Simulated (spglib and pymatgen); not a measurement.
A powder of HfTiN2 is tetragonal.

Simulated powder pattern, Cu Kα, λ = 1.54184 Å (kinematic, ideal powder, no thermal factors, no anomalous dispersion; the 18 strongest lines at most, above 1 %, up to 2θ = 90°):

| 2θ (°) | I/Imax (%) |
|---|---|
| 20.11 | 41 |
| 28.56 | 36 |
| 35.18 | 100 |
| 40.83 | 53 |
| 40.88 | 26 |
| 45.92 | 22 |
| 50.63 | 17 |
| 59.12 | 17 |
| 59.16 | 34 |
| 63.11 | 9.0 |
| 66.95 | 7.6 |
| 70.70 | 28 |
| 70.77 | 14 |
| 74.38 | 17 |
| 78.01 | 5.1 |
| 81.51 | 9.2 |
| 88.48 | 5.6 |
| 88.61 | 2.8 |

**Question.** Assign Miller indices and find the cell.

**Answer.** Centring P, a = b = 3.125 Å, c = 4.415 Å, α = β = γ = 90.00°. Lines: 20.11° (001), 28.56° (100), 35.18° (101), 40.83° (110), 40.88° (002), 45.92° (111), 50.63° (102), 59.12° (200), 59.16° (112), 63.11° (201), 66.95° (210), 70.70° (211), 70.77° (103), 74.38° (202), 78.01° (113), 81.51° (212), 88.48° (220), 88.61° (004). The structure behind the pattern has space group P4/mmm (No. 123); the lines alone need not fix it.

Coordinates from mp-1224257 of the Materials Project (computed, not measured). (spglib and pymatgen; tolerance 0.01 Å.)
